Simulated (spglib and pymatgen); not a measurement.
```yaml
crystal:
  lattice:
    - [9.42369, 0.00000, 0.00000]
    - [0.00000, 12.22555, 0.00000]
    - [0.00000, 0.00000, 3.96689]
  atoms:
    - { symbol: Y, position: [0.42814, 0.86444, 0.50000] }
    - { symbol: Y, position: [0.57186, 0.13556, 0.50000] }
    - { symbol: Y, position: [0.92814, 0.63556, 0.00000] }
    - { symbol: Y, position: [0.07186, 0.36444, 0.00000] }
    - { symbol: Y, position: [0.62686, 0.61346, 0.50000] }
    - { symbol: Y, position: [0.37314, 0.38654, 0.50000] }
    - { symbol: Y, position: [0.12686, 0.88654, 0.00000] }
    - { symbol: Y, position: [0.87314, 0.11346, 0.00000] }
    - { symbol: Y, position: [0.30507, 0.62766, 0.00000] }
    - { symbol: Y, position: [0.69493, 0.37234, 0.00000] }
    - { symbol: Y, position: [0.80507, 0.87234, 0.50000] }
    - { symbol: Y, position: [0.19493, 0.12766, 0.50000] }
    - { symbol: Co, position: [0.85996, 0.26931, 0.50000] }
    - { symbol: Co, position: [0.14004, 0.73069, 0.50000] }
    - { symbol: Co, position: [0.35996, 0.23069, 0.00000] }
    - { symbol: Co, position: [0.64004, 0.76931, 0.00000] }
    - { symbol: Co, position: [0.61698, 0.96235, 0.00000] }
    - { symbol: Co, position: [0.38302, 0.03765, 0.00000] }
    - { symbol: Co, position: [0.11698, 0.53765, 0.50000] }
    - { symbol: Co, position: [0.88302, 0.46235, 0.50000] }
```

Give the reciprocal lattice vectors (with 2π) and the volume of the Brillouin zone.

rows in 1/Å:
```
0.6667  0.0000  0.0000
0.0000  0.5139  0.0000
0.0000  0.0000  1.5839
```

Zone volume 0.5428 Å⁻³.

How many irreducible k-points remain of a Γ-centred 6×4×12 mesh, with time reversal?

84 of 288.

The structure is the DFT-relaxed one (GGA, GGA+U or r2SCAN) of Materials Project entry mp-616512. Worked out with spglib and pymatgen to 0.01 Å.
